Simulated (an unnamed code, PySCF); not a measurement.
CH4GeO2, SMILES O=[CH][GeH2][OH].

Geometry optimised at B3LYP-D3(BJ)/def2-SVP. The structure was generated by enumeration, and PubChem lists no compound with its InChIKey, so it may never have been made. The values are those of a single conformer.

Vertical ionisation energy (IE) and electron affinity (EA) in eV. Rows of orbital energies are one-electron estimates. Where ΔSCF, EOM or ADC give a negative EA the extra electron is unbound and the value depends on the basis.

```json
[
 {"level": "−ε(HOMO), −ε(LUMO), r2SCAN/def2-TZVP (PySCF)", "IE": "5.94", "EA": "2.66"},
 {"level": "−ε(HOMO), −ε(LUMO), PBE/def2-TZVP (PySCF)", "IE": "5.66", "EA": "2.86"},
 {"level": "ΔSCF, CAM-B3LYP/def2-SVPD (unnamed code), final states of multiplicity 2 and 2", "IE": "9.61", "EA": "-0.19"},
 {"level": "ΔSCF, PBE/def2-SVPD (unnamed code), final states of multiplicity 2 and 2", "IE": "9.09", "EA": "-0.08"}
]
```

Problem. What vertical singlet–triplet gap does ΔSCF give with CAM-B3LYP/def2-SVPD (unnamed code) and with PBE/def2-SVPD (unnamed code)? (An estimate is asked for; the answer gives what the named calculation found.)

Solution. 2.61 and 2.49 eV (triplet above singlet where positive).
